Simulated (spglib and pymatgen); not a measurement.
## SrSc2O4: a form to analyse

Space group Pnma (No. 62); a = 9.7120 Å, b = 3.1948 Å, c = 11.3199 Å, α = β = γ = 90.00°

```csv
atom,site,symmetry,x,y,z
Sr,4c,.m.,0.2452,0.7500,0.3466
Sc,4c,.m.,0.0703,0.7500,0.1101
Sc,4c,.m.,0.4216,0.2500,0.1063
O,4c,.m.,0.0210,0.2500,0.7168
O,4c,.m.,0.4258,0.2500,0.4261
O,4c,.m.,0.1169,0.2500,0.4798
O,4c,.m.,0.2081,0.2500,0.1601
```

Q: Which reflections appear in the electron diffraction pattern down [001]?

A: one of each Friedel pair, out to 0.88 1/Å (kinematic intensities, thin crystal, no double diffraction; above 0.5 % of the strongest):

| hkl | g (1/Å) | d (Å) | I (%) |
|---|---|---|---|
| 210 | 0.375 | 2.669 | 19 |
| 2 -1 0 | 0.375 | 2.669 | 19 |
| 400 | 0.412 | 2.428 | 5.8 |
| 410 | 0.517 | 1.933 | 27 |
| 4 -1 0 | 0.517 | 1.933 | 27 |
| 600 | 0.618 | 1.619 | 46 |
| 020 | 0.626 | 1.597 | 100 |
| 610 | 0.693 | 1.444 | 1.5 |
| 6 -1 0 | 0.693 | 1.444 | 1.5 |
| 420 | 0.749 | 1.334 | 1.8 |
| 4 -2 0 | 0.749 | 1.334 | 1.8 |
| 620 | 0.880 | 1.137 | 19 |
| 6 -2 0 | 0.880 | 1.137 | 19 |
| 810 | 0.881 | 1.135 | 3.6 |
| 8 -1 0 | 0.881 | 1.135 | 3.6 |

Structure: Materials Project mp-770771, relaxed with DFT. Worked out with spglib and pymatgen to 0.01 Å.
